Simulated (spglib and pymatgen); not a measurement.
# CsBaVS$_{4}$ structure problem

Space group Pnma (No. 62); a = 12.1548 Å, b = 6.9589 Å, c = 10.1561 Å, α = 90.00°, β = 90.00°, γ = 90.00°

```
atom  site  symmetry       x       y       z
----  ----  --------  ------  ------  ------
Cs      4c       .m.  0.0664  0.7500  0.1331
Ba      4c       .m.  0.3505  0.2500  0.0948
V       4c       .m.  0.1694  0.2500  0.3809
S       8d         1  0.2743  0.0012  0.3681
S       4c       .m.  0.0608  0.2500  0.2124
S       4c       .m.  0.0776  0.2500  0.5627
```

Q: List the spots of the zero-order Laue zone for the beam along [111].

A: one of each Friedel pair, out to 0.48 1/Å (kinematic intensities, thin crystal, no double diffraction; above 0.5 % of the strongest):

| hkl | g (1/Å) | d (Å) | I (%) |
|---|---|---|---|
| 1 0 -1 | 0.128 | 7.794 | 9.2 |
| 0 1 -1 | 0.174 | 5.741 | 24 |
| 2 -1 -1 | 0.240 | 4.173 | 29 |
| 2 0 -2 | 0.257 | 3.897 | 3.5 |
| 1 1 -2 | 0.257 | 3.887 | 100 |
| 1 -2 1 | 0.315 | 3.177 | 9.3 |
| 2 -2 0 | 0.331 | 3.020 | 91 |
| 3 -1 -2 | 0.347 | 2.883 | 62 |
| 0 2 -2 | 0.348 | 2.870 | 3.9 |
| 2 1 -3 | 0.367 | 2.722 | 70 |
| 3 0 -3 | 0.385 | 2.598 | 13 |
| 3 -2 -1 | 0.391 | 2.555 | 90 |
| 1 2 -3 | 0.420 | 2.379 | 16 |
| 4 -1 -3 | 0.465 | 2.151 | 15 |
| 2 -3 1 | 0.472 | 2.119 | 9.6 |
| 4 -2 -2 | 0.479 | 2.087 | 3.3 |

Coordinates from mp-1192754 of the Materials Project (computed, not measured). (spglib and pymatgen; tolerance 0.01 Å.)
